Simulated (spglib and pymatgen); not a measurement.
Na₂CrO₄ structure problem

```
CELL_PARAMETERS angstrom
      2.91117    -4.56165     0.00000
      2.91117     4.56165     0.00000
      0.00000     0.00000     7.07401
ATOMIC_POSITIONS crystal
  Na 0.18606 0.81394 0.25000
  Na 0.81394 0.18606 0.75000
  Na 0.50000 0.50000 0.00000
  Na 0.50000 0.50000 0.50000
  Cr 0.85420 0.14580 0.25000
  Cr 0.14580 0.85420 0.75000
  O  0.25024 0.74976 0.56180
  O  0.74976 0.25024 0.43820
  O  0.74976 0.25024 0.06180
  O  0.25024 0.74976 0.93820
  O  0.19140 0.27082 0.25000
  O  0.80860 0.72918 0.75000
  O  0.27082 0.19140 0.75000
  O  0.72918 0.80860 0.25000
```

### Question
Give it as an XYZ file.

### Answer

```xyz
14
Lattice="2.9112 -4.5617 0.0000 2.9112 4.5617 0.0000 0.0000 0.0000 7.0740" Properties=species:S:1:pos:R:3 pbc="T T T"
Na     2.9112     2.8642     1.7685
Na     2.9112    -2.8642     5.3055
Na     2.9112     0.0000     0.0000
Na     2.9112     0.0000     3.5370
Cr     2.9112    -3.2315     1.7685
Cr     2.9112     3.2315     5.3055
O      2.9112     2.2786     3.9742
O      2.9112    -2.2786     3.0998
O      2.9112    -2.2786     0.4372
O      2.9112     2.2786     6.6368
O      1.3456     0.3623     1.7685
O      4.4767    -0.3623     5.3055
O      1.3456    -0.3623     5.3055
O      4.4767     0.3623     1.7685
```

Coordinates from mp-18779 of the Materials Project (computed, not measured). Analysis: spglib and pymatgen, 0.01 Å.
